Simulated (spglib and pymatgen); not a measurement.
**LaAl$_{2}$BRu$_{2}$ structure problem**

A powder of LaAl$_{2}$BRu$_{2}$ is tetragonal.

Simulated powder pattern, Ag Kα, λ = 0.560885 Å (kinematic, ideal powder, no thermal factors, no anomalous dispersion; the 18 strongest lines at most, above 1 %, up to 2θ = 30°):

| 2θ (°) | I/Imax (%) |
|---|---|
| 5.66 | 9.9 |
| 7.60 | 11 |
| 9.48 | 25 |
| 11.33 | 23 |
| 12.17 | 100 |
| 13.66 | 25 |
| 15.24 | 40 |
| 15.65 | 6.4 |
| 17.98 | 9.8 |
| 19.03 | 22 |
| 20.19 | 24 |
| 20.52 | 16 |
| 21.62 | 14 |
| 22.78 | 6.1 |
| 24.47 | 10 |
| 24.88 | 26 |
| 27.52 | 13 |
| 29.75 | 14 |

**Question.** Index the lines and give the lattice centring and cell parameters.

**Answer.** Centring P, a = 4.2294 Å, b = 4.2294 Å, c = 5.6799 Å, α = 90.00°, β = 90.00°, γ = 90.00°. Lines: 5.66° (001), 7.60° (100), 9.48° (101), 11.33° (002), 12.17° (111), 13.66° (102), 15.24° (200), 15.65° (112), 17.98° (211), 19.03° (202), 20.19° (113), 20.52° (212), 21.62° (220), 22.78° (004), 24.47° (222), 24.88° (311), 27.52° (204), 29.75° (313). The structure behind the pattern has space group P4/mmm (No. 123); the lines alone need not fix it.

Coordinates from mp-1018738 of the Materials Project (computed, not measured). Worked out with spglib and pymatgen to 0.01 Å.
